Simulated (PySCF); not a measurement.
Gas-phase reaction: 3 C2H4O (ethylene oxide) + 3 C4H10 (isobutane) → 3 CH3OH + 5 C3H6 (propylene)

Method: PySCF energies plus ideal-gas RRHO corrections (1 bar). Table values come from the NASA 1993 polynomials. † marks an energy on the PBE0/def2-TZVP geometry and frequencies. CCSD(T) freezes the core. All species are closed-shell singlets. B3LYP is the form with VWN-RPA correlation. CCSD(T) isn't extrapolated to the basis-set limit. The harmonic model lacks anharmonicity and excited electronic states, which grow with temperature; levels with a mode under 35 cm⁻¹ are left out. Internal rotation in C4H10 (isobutane), CH3OH, C3H6 (propylene) is treated as a harmonic vibration of one conformer, which makes the entropy rough. The table's entry may be an old estimate for C2H4O (ethylene oxide) (not checked at source).

log10 K (1 bar standard state):

```tsv
T (K)	table	B3LYP/def2-TZVP†	BLYP/def2-TZVP†	CCSD(T)/def2-SVP†	HF/def2-TZVP†
500	16.8	22.6	26.8	12.5	26.0
1000	19.5	22.7	24.8	17.7	24.4
1200	19.9	22.7	24.4	18.5	24.1
1400	20.1	22.6	24.1	19.0	23.8
1600	20.2	22.5	23.8	19.4	23.6
```
Ten kJ in ΔG° is worth 1.04 decades in K at 500 K and 0.33 at 1600 K.
